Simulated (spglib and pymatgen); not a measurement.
Simulated powder pattern, Cu Kα1, λ = 1.54056 Å (kinematic, ideal powder, no thermal factors, no anomalous dispersion; the 14 strongest lines at most, above 1 %, up to 2θ = 90°):

```json
[
 {"2θ (°)": "24.83", "I/Imax (%)": "11"},
 {"2θ (°)": "25.68", "I/Imax (%)": "41"},
 {"2θ (°)": "28.86", "I/Imax (%)": "100"},
 {"2θ (°)": "31.06", "I/Imax (%)": "38"},
 {"2θ (°)": "34.09", "I/Imax (%)": "19"},
 {"2θ (°)": "36.32", "I/Imax (%)": "13"},
 {"2θ (°)": "39.29", "I/Imax (%)": "21"},
 {"2θ (°)": "43.19", "I/Imax (%)": "40"},
 {"2θ (°)": "49.23", "I/Imax (%)": "9.9"},
 {"2θ (°)": "52.78", "I/Imax (%)": "18"},
 {"2θ (°)": "56.13", "I/Imax (%)": "27"},
 {"2θ (°)": "56.56", "I/Imax (%)": "15"},
 {"2θ (°)": "70.49", "I/Imax (%)": "15"},
 {"2θ (°)": "89.46", "I/Imax (%)": "9.1"}
]
```

Problem. Which structure gives this pattern?
(A) Ca6Br2N3Cl, P-3m1 (No. 164), a = b = 3.7008 Å, c = 20.5145 Å, α = β = 90.00°, γ = 120.00°
(B) Ba6Tl2NCl, Fm-3m (No. 225), a = b = c = 11.7284 Å, α = β = γ = 90.00°
(C) Ba6Br2N3Cl, P-3m1 (No. 164), a = b = 4.1686 Å, c = 23.5996 Å, α = β = 90.00°, γ = 120.00°
(D) Ba6Br2N3Cl, C2/m (No. 12), a = 19.8655 Å, b = 4.1862 Å, c = 9.2464 Å, α = γ = 90.00°, β = 111.02°

Solution. D, Ba6Br2N3Cl, C2/m (No. 12), a = 19.8655 Å, b = 4.1862 Å, c = 9.2464 Å, α = γ = 90.00°, β = 111.02°

Other candidates: Ca6Br2N3Cl, DFT-relaxed, Materials Project mp-1227023; Ba6Br2N3Cl, DFT-relaxed, Materials Project mp-1227977; Ba6Tl2NCl, DFT-relaxed, Materials Project mp-989542.

Coordinates from mp-1227976 of the Materials Project (computed, not measured). By spglib and pymatgen, symprec 0.01 Å.
